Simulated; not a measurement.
A self-consistent single point of LuSI (P1, 3 atoms in the cell) with the unnamed code.

Method: PBE0 (plane waves, PAW; the unnamed code).

```xyz
3
Lattice="4.4431 0.0000 0.0000 -2.2216 3.8479 0.0000 0.0000 0.0000 5.1001" Properties=species:S:1:pos:R:3 pbc="T T T"
Lu     0.0041    -0.0106     0.0033
S     -0.0072     2.5593    -0.0017
I      2.2247     1.2991     2.5485
```

Reference input (self-consistent single point, DFT, PBE0, plane waves, default PAW files): basis.ecutwfc = 420 eV; kpoints.mp_grid.grid = 4 4 3; hamiltonian.xc = pbe0; hamiltonian.pseudopotentials = {kind: paw}, with the files named one by one; scf.occupations.method = fixed. This run's input differs from it in these lines:

Input for the unnamed code:
```diff
@@ -12,3 +12,3 @@
 kpoints:
-  mp_grid: { grid: [4, 4, 3] }
+  mp_grid: { grid: [4, 4, 3], shift: [0.5, 0.5, 0.5] }
 hamiltonian:
```

The program printed (abridged):

```
   [... inner SCF lines left out ...]
SCF 1 stopped early in 3 iterations: F = -23151.403493 eV  dr2 = 2.54e-4
Functional: x = 0.75 pbe(κ = 0.804, μ = 0.2195149727645171) + 0.25 exact, c = pbe(β = 0.06672455060314922)
Exchange kernel: α = 0.2500, full range, Wigner–Seitz truncation, v(0) = 8940.6755 eV·Å³, q-mesh 4×4×3, nearest image of the exchange supercell L = 15.30 Å, …
SCF 2 stopped early in 7 iterations: F = -23153.860706 eV  dr2 = 4.90e-6
hybrid outer 1: dexx = +2.396e-2 eV, tail = 5.33e-4 eV
   [... lines left out ...]
hybrid outer 2: dexx = +2.860e-6 eV, tail = 1.93e-7 eV, Δε = 4.97e-3 eV (about 2.59e-4 eV left of the loop's levels), ΔF = 9.86e-4 eV/Å (tail 7.15e-4)
Exchange kernel: α = 0.2500, full range, Wigner–Seitz truncation, v(0) = 8940.6755 eV·Å³, q-mesh 4×4×3, nearest image of the exchange supercell L = 15.30 Å, …
SCF 4 converged in 2 iterations: F = -23153.859778 eV  dr2 = 3.37e-10
hybrid outer 3: dexx = +1.441e-9 eV, tail = 8.84e-10 eV, Δε = 8.04e-5 eV (about 1.47e-5 eV left of the loop's levels), ΔF = 6.73e-5 eV/Å (tail 1.86e-4)
hybrid SCF converged: 3 outer / 15 inner (+3 warm-up), last move |dexx| = 1.44e-9 eV, tail = 8.84e-10 eV
Stability not checked (fock_operator)
Free energy (F): -23153.859778 eV
Frozen-core exchange: fock
Internal energy: -23153.859778 eV  (E = F + TS)
E sigma→0 (E₀):  -23153.859778 eV
Fermi energy:    7.794242 eV
--- Forces (eV/Å), atoms counted from 1 ---
  atom   1  Lu    -0.09507145     0.01936290     0.01486219
  atom   2  S      0.11431971     0.00913930    -0.00562777
  atom   3  I     -0.01924152    -0.02850270    -0.00923565
--- Stress (GPa, compression-positive) ---
        0.393643      -0.139987      -0.001259
       -0.139987      -0.090617      -0.000089
       -0.001259      -0.000089       0.220565
  P = ⅓ Tr σ = 0.1745 GPa (1.745 kbar)
  The stress holds the Pulay correction. Without it, at fixed plane waves, as pw.x and ABINIT print it: P = 0.1309 GPa
```

The run converged, with 18 iterations in all over 4 SCF loops. Against the reference run the free energy hardly moves (within 1 meV/atom), the pressure stays at 0.17 GPa, the largest force moves little (0.119 to 0.115 eV/Å) and the gap on the mesh goes from 2.816 to 3.280 eV.

The starting cell comes from a database of computed structures (which also holds hypothetical and non-ambient phases and stackings), without a prior relaxation at this level. Its atoms were displaced at random from the sites of space group no. 187. Spin-orbit coupling is off. The unnamed code's pressure includes its estimate of the finite-basis (Pulay) stress. Another mesh or the band path of this cell gives a smaller gap, so this value is not converged in the mesh.

Cost on one core of a shared machine: roughly 3 min.
